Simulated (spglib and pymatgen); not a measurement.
```
KTl2MoF6
1.0
    0.00000     4.63339     4.63339
    4.63339     0.00000     4.63339
    4.63339     4.63339     0.00000
K Tl Mo F
1 2 1 6
Direct
  0.50000   0.50000   0.50000
  0.75000   0.75000   0.75000
  0.25000   0.25000   0.25000
  0.00000   0.00000   0.00000
  0.77357   0.22643   0.77357
  0.22643   0.77357   0.22643
  0.77357   0.22643   0.22643
  0.22643   0.77357   0.77357
  0.77357   0.77357   0.22643
  0.22643   0.22643   0.77357
```

**Question.** Find the space group, the conventional cell and the occupied Wyckoff positions.

**Answer.** Cubic, point group m-3m, Pearson symbol cF40; the primitive cell holds 10 atoms. Sites, in one of the equivalent choices of origin:

Space group Fm-3m (No. 225); a = 9.267 Å, b = 9.267 Å, c = 9.267 Å, α = 90.00°, β = 90.00°, γ = 90.00°

```json
[
 {"atom": "K", "site": "4b", "symmetry": "m-3m", "x": "0.5000", "y": "0.5000", "z": "0.5000"},
 {"atom": "Tl", "site": "8c", "symmetry": "-43m", "x": "0.2500", "y": "0.2500", "z": "0.2500"},
 {"atom": "Mo", "site": "4a", "symmetry": "m-3m", "x": "0.0000", "y": "0.0000", "z": "0.0000"},
 {"atom": "F", "site": "24e", "symmetry": "4m.m", "x": "0.0000", "y": "0.0000", "z": "0.2264"}
]
```

Structure: Materials Project mp-560959, relaxed with DFT. (spglib and pymatgen; tolerance 0.01 Å.)
